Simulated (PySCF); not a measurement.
CH2ClFOSi, SMILES O=C[Si@H](F)Cl. Heavy atoms are numbered as in [O:1]=[CH:2][Si@H:3]([F:4])[Cl:5]. Hydrogens are named by the atom that carries them.

The structure is a stationary point at B3LYP-D3(BJ)/def2-SVP. The structure was generated by enumeration; whether it is a known compound was not checked. The values are those of a single conformer.

Level of theory: PBE/pcSseg-1 in PySCF.

GIAO shieldings, no solvent; atoms alike by connectivity are averaged. δ = σ(ref) − σ: ¹⁷O against H2O (σ = 334.3 ppm); ¹³C against TMS (σ = 182.0 ppm); ²⁹Si against TMS (σ = 335.4 ppm); ¹⁹F against CFCl3 (σ = 133.6 ppm); ³⁵Cl against HCl (σ = 936.5 ppm); ¹H against TMS (σ = 31.49 ppm), references at their B3LYP-D3(BJ)/def2-TZVP geometries, non-relativistic (without spin–orbit terms, shifts of atoms bonded to Cl or Br come out too high).

```
atoms      nucleus  count  δ (ppm)
---------  -------  -----  -------
O1             ¹⁷O      1        …
C2 (CH)        ¹³C      1        …
Si3 (SiH)     ²⁹Si      1        …
F4             ¹⁹F      1   -185.3
Cl5           ³⁵Cl      1     76.0
H on C2         ¹H      1    11.90
H on Si3        ¹H      1     5.35
```

Fill in the missing entries. (An estimate is asked for; the answer gives what the named calculation found.)


- Si3 (SiH), δ (ppm): -25.2
- O1, δ (ppm): 903.4
- C2 (CH), δ (ppm): 234.4
